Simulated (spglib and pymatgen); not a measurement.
Simulated powder pattern, Cu Kα1, λ = 1.54056 Å (kinematic, ideal powder, no thermal factors, no anomalous dispersion; the 14 strongest lines at most, above 1 %, up to 2θ = 90°):

| 2θ (°) | I/Imax (%) |
|---|---|
| 24.05 | 4.0 |
| 34.28 | 100 |
| 42.31 | 1.4 |
| 49.26 | 18 |
| 55.54 | 2.1 |
| 61.38 | 37 |
| 72.22 | 11 |
| 77.38 | 1.1 |
| 82.44 | 16 |

To which candidate does the pattern belong?
(A) TmIn, Pm-3m (No. 221), a = b = c = 3.6967 Å, α = β = γ = 90.00°
(B) TmHg, Pm-3m (No. 221), a = b = c = 3.6444 Å, α = β = γ = 90.00°
(C) InBi, F-43m (No. 216), a = b = c = 6.7671 Å, α = β = γ = 90.00°
(D) InSb, F-43m (No. 216), a = b = c = 6.6332 Å, α = β = γ = 90.00°

A, TmIn, Pm-3m (No. 221), a = b = c = 3.6967 Å, α = β = γ = 90.00°

Other candidates: InBi, DFT-relaxed, Materials Project mp-1001833; TmHg, DFT-relaxed, Materials Project mp-11475; InSb, DFT-relaxed, Materials Project mp-20012.

The structure is the DFT-relaxed one (GGA, GGA+U or r2SCAN) of Materials Project entry mp-20848. (spglib and pymatgen; tolerance 0.01 Å.)
